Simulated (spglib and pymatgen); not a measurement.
Simulated powder pattern, Co Kα, λ = 1.79026 Å (kinematic, ideal powder, no thermal factors, no anomalous dispersion; the 14 strongest lines at most, above 1 %, up to 2θ = 90°):

```
2θ (°)  I/Imax (%)
------  ----------
28.38          100
28.83           55
31.04           19
34.29           19
36.07           17
37.90           18
43.21           17
43.72           26
48.31           14
52.03           20
52.78          9.3
54.15           13
58.10           11
79.29          8.9
```

Problem. To which candidate does the pattern belong?
A. RbPO3, Cmcm (No. 63), a = 6.0738 Å, b = 13.3825 Å, c = 4.8625 Å, α = β = γ = 90.00°
B. FePO4, P6₄22 (No. 181), a = b = 5.3138 Å, c = 11.7111 Å, α = β = 90.00°, γ = 120.00°
C. FePO4, P3₁21 (No. 152), a = b = 5.0492 Å, c = 11.2724 Å, α = β = 90.00°, γ = 120.00°
D. Rb3ClO, Pnma (No. 62), a = 8.7137 Å, b = 4.3214 Å, c = 15.7208 Å, α = β = γ = 90.00°

Solution. A, RbPO3, Cmcm (No. 63), a = 6.0738 Å, b = 13.3825 Å, c = 4.8625 Å, α = β = γ = 90.00°

Other candidates: Rb3ClO, DFT-relaxed, Materials Project mp-755428; FePO4, DFT-relaxed, Materials Project mp-19752; FePO4, DFT-relaxed, Materials Project mp-19109.

Coordinates from mp-548658 of the Materials Project (computed, not measured). (spglib and pymatgen; tolerance 0.01 Å.)
